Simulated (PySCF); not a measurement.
Gas-phase reaction: 2 TiCl₄.NH₃ + N ⇌ 2 TiCl₄ + 3 NH₂

Method: PySCF energies (xtb for GFN2) plus ideal-gas RRHO corrections (1 bar). † marks an energy on the PBE0/def2-TZVP geometry and frequencies; other levels use their own. MP2 and CCSD(T) freeze the core. 6-31G* has spherical d functions here. Open shells (unrestricted): N (multiplicity 4), NH₂ (multiplicity 2); the rest are closed-shell singlets. GFN2 has no spin-polarisation term. B3LYP is the form with VWN-RPA correlation. Adducts (TiCl₄.NH₃) have no counterpoise correction, and HF, PBE, BLYP, B3LYP and PBE0 lack dispersion. TiCl₄.NH₃: computed as isolated molecules; such fragments, hydroxides, amides, oligomers or adducts are transient or little studied in the gas. MP2 isn't extrapolated to the basis-set limit. CCSD(T) isn't extrapolated to the basis-set limit. Warning, large T1 diagnostic: TiCl₄, TiCl₄.NH₃ (CCSD(T)/def2-SVP†).

| level | ΔH°(298 K), kJ |
|---|---|
| B3LYP/6-31G* | 297 |
| B3LYP/def2-TZVP† | ? |
| CCSD(T)/def2-SVP† | ? |
| GFN2-xTB | 301 |
| HF/def2-TZVP† | 280 |
| MP2/def2-SVP† | ? |
| PBE/def2-TZVP† | 242 |
| PBE0/def2-QZVP† | 256 |
| PBE0/def2-TZVP | ? |
| ωB97M-V/def2-TZVP† | 309 |
| ωB97X-V/def2-TZVP† | 294 |

Task: Complete the blanks.

Result: 
- B3LYP/def2-TZVP†, ΔH°(298 K), kJ: 226
- CCSD(T)/def2-SVP†, ΔH°(298 K), kJ: 362
- MP2/def2-SVP†, ΔH°(298 K), kJ: 385
- PBE0/def2-TZVP, ΔH°(298 K), kJ: 266
